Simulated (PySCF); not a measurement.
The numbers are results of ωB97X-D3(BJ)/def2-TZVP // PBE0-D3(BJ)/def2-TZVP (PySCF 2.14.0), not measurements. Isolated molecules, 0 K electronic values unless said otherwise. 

Reference species (SMILES): `Br[SiH]=C` (neutral, multiplicity 1).

```yaml
dipole_moment: 0.88 D
```

Changed species: `C=[SiH]C#N` (whole molecule; the reference has whole molecule).

Predict the effect on the dipole moment.

the dipole moment rises by 2.13 D, to 3.01 D.
